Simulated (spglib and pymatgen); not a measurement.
# La5Pb4 in Pnma

```cif
data_La20Pb16
_chemical_formula_sum 'La20 Pb16'
_space_group_name_H-M_alt 'Pnma'
_space_group_IT_number 62
_space_group_name_Hall '-P 2ac 2n'
_cell_length_a 8.59579
_cell_length_b 16.36229
_cell_length_c 8.70335
_cell_angle_alpha 90.000
_cell_angle_beta 90.000
_cell_angle_gamma 90.000
loop_
_atom_site_label
_atom_site_type_symbol
_atom_site_symmetry_multiplicity
_atom_site_Wyckoff_symbol
_atom_site_fract_x
_atom_site_fract_y
_atom_site_fract_z
_atom_site_occupancy
La1 La 8 d 0.11644 0.61600 0.34158 1
La2 La 8 d 0.03394 0.10261 0.17724 1
La3 La 4 c 0.21429 0.25000 0.50382 1
Pb1 Pb 4 c 0.08226 0.25000 0.87912 1
Pb2 Pb 4 c 0.33925 0.25000 0.14263 1
Pb3 Pb 8 d 0.22561 0.04482 0.52983 1
```

Problem. Decompose the zone-centre vibrations into irreducible representations and say which are IR or Raman active.

Solution. Point group mmm, 36 atoms in the primitive cell, 108 modes. Γ = 15Ag + 12B1g + 15B2g + 12B3g + 12Au + 15B1u + 12B2u + 15B3u. Acoustic: B1u + B2u + B3u. IR active: 14B1u + 11B2u + 14B3u. Raman active: 15Ag + 12B1g + 15B2g + 12B3g. Silent: 12Au. (Labels as in phonopy's character tables, standard setting.)

Structure: Materials Project mp-21691, relaxed with DFT. Worked out with spglib and pymatgen to 0.01 Å.
